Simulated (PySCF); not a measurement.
Gas-phase reaction: 2 Al2H6 + N2H2 → 2 AlH3.NH3 + 2 AlH

Method: PySCF energies plus ideal-gas RRHO corrections (1 bar). † marks an energy on the PBE0/def2-TZVP geometry and frequencies; other levels use their own. 6-31G* has spherical d functions here. All species are closed-shell singlets. B3LYP is the form with VWN-RPA correlation. Adducts (AlH3.NH3) have no counterpoise correction, and HF, PBE, BLYP, B3LYP and PBE0 lack dispersion. Al2H6, AlH3.NH3: computed as isolated molecules; such fragments, hydroxides, amides, oligomers or adducts are transient or little studied in the gas.

HF/6-31G* gives ΔH°(298 K) = -37 kJ.

Question: What do PBE0/def2-TZVP, B3LYP/6-31G*, HF/def2-TZVP† give?

Answer: PBE0/def2-TZVP: 21 kJ; B3LYP/6-31G*: -7 kJ; HF/def2-TZVP†: -25 kJ. For scale, ΔH°(298 K) is -37 kJ at this level, 4 kJ at ωB97M-V/def2-TZVP†, and runs from -37 to 60 kJ over the 19 levels computed († marks an energy on the PBE0/def2-TZVP geometry).
